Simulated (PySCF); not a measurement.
Gas-phase reaction: 2 SiCl₃F + 2 F₂O + SiO → 3 SiCl₂F₂ + O₃

Energies from PySCF (xtb for GFN2), thermal terms from the rigid-rotor harmonic-oscillator model, ideal gas at 1 bar. † marks an energy on the PBE0/def2-TZVP geometry and frequencies; other levels use their own. MP2 and CCSD(T) freeze the core. 6-31G* has spherical d functions here. All species are closed-shell singlets. B3LYP is the form with VWN-RPA correlation. MP2 isn't extrapolated to the basis-set limit; its ΔH°(298 K) is -1426.8 kJ in def2-SVP and -1489.7 kJ in def2-TZVPP. CCSD(T) isn't extrapolated to the basis-set limit; its ΔH°(298 K) is -1321.3 kJ in def2-SVP and -1391.0 kJ in def2-TZVPP. The harmonic model lacks anharmonicity and excited electronic states, which grow with temperature; levels with a mode under 35 cm⁻¹ are left out. Strong static correlation: O₃. Warning, large T1 diagnostic: O₃, SiO (CCSD(T)/def2-SVP†, CCSD(T)/def2-TZVPP†).

```csv
level,"ΔE electronic, kJ","ΔH°(298 K), kJ","ΔS°(298 K), J/K","ΔG°(1800 K), kJ"
B3LYP/6-31G*,-1306,-1294,-161,-1013
CCSD(T)/def2-SVP†,-1332,-1321,-160,-1042
CCSD(T)/def2-TZVPP†,-1402,-1391,-160,-1112
GFN2-xTB,-1015,-1003,-151,-739
M06-2X/def2-TZVP†,-1398,-1387,-160,-1108
MP2/def2-TZVPP†,-1501,-1490,-160,-1211
PBE/def2-SVP,-1273,-1261,-160,-981
PBE0/def2-QZVP†,-1378,-1367,-160,-1088
PBE0/def2-TZVP,-1369,-1358,-160,-1079
r2SCAN/def2-TZVP†,-1394,-1383,-160,-1104
LDA/def2-TZVP†,-1383,-1372,-160,-1093
```
ΔH° is lowest at MP2/def2-TZVPP† and highest at GFN2-xTB. No reference value is set beside these.
